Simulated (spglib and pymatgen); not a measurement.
# KAl2Br7: a form to analyse

Here is the system:

```
CELL_PARAMETERS angstrom
     10.72902     0.00000     0.00000
      0.00000    10.93725     0.00000
     -8.05731     0.00000    12.09926
ATOMIC_POSITIONS crystal
  K  0.88940 0.38390 0.62000
  K  0.11060 0.61610 0.38000
  K  0.11060 0.88390 0.88000
  K  0.88940 0.11610 0.12000
  Al 0.60230 0.28710 0.20340
  Al 0.39770 0.71290 0.79660
  Al 0.39770 0.78710 0.29660
  Al 0.60230 0.21290 0.70340
  Al 0.17160 0.21760 0.45330
  Al 0.82840 0.78240 0.54670
  Al 0.82840 0.71760 0.04670
  Al 0.17160 0.28240 0.95330
  Br 0.37920 0.41130 0.08420
  Br 0.62080 0.58870 0.91580
  Br 0.62080 0.91130 0.41580
  Br 0.37920 0.08870 0.58420
  Br 0.15380 0.12690 0.05150
  Br 0.84620 0.87310 0.94850
  Br 0.84620 0.62690 0.44850
  Br 0.15380 0.37310 0.55150
  Br 0.20760 0.20990 0.82270
  Br 0.79240 0.79010 0.17730
  Br 0.79240 0.70990 0.67730
  Br 0.20760 0.29010 0.32270
  Br 0.97640 0.41670 0.87880
  Br 0.02360 0.58330 0.12120
  Br 0.02360 0.91670 0.62120
  Br 0.97640 0.08330 0.37880
  Br 0.62130 0.22510 0.86710
  Br 0.37870 0.77490 0.13290
  Br 0.37870 0.72510 0.63290
  Br 0.62130 0.27490 0.36710
  Br 0.78730 0.10320 0.70730
  Br 0.21270 0.89680 0.29270
  Br 0.21270 0.60320 0.79270
  Br 0.78730 0.39680 0.20730
  Br 0.56550 0.39620 0.61800
  Br 0.43450 0.60380 0.38200
  Br 0.43450 0.89620 0.88200
  Br 0.56550 0.10380 0.11800
```

Problem. Determine the space group and list the independent atoms.

Solution. Monoclinic, point group 2/m, Pearson symbol mP40; the primitive cell holds 40 atoms. Sites, in one of the equivalent choices of origin:

Space group P2₁/c (No. 14); a = 10.729 Å, b = 10.937 Å, c = 14.537 Å, α = γ = 90.00°, β = 123.66°

```csv
atom,site,symmetry,x,y,z
K,4e,1,0.1106,0.6161,0.3800
Al,4e,1,0.6023,0.2871,0.2034
Al,4e,1,0.1716,0.2176,0.4533
Br,4e,1,0.3792,0.4113,0.0842
Br,4e,1,0.1538,0.1269,0.0515
Br,4e,1,0.2076,0.2901,0.3227
Br,4e,1,0.0236,0.5833,0.1212
Br,4e,1,0.6213,0.2749,0.3671
Br,4e,1,0.7873,0.3968,0.2073
Br,4e,1,0.5655,0.1038,0.1180
```

Structure: Materials Project mp-30978, relaxed with DFT. Worked out with spglib and pymatgen to 0.01 Å.
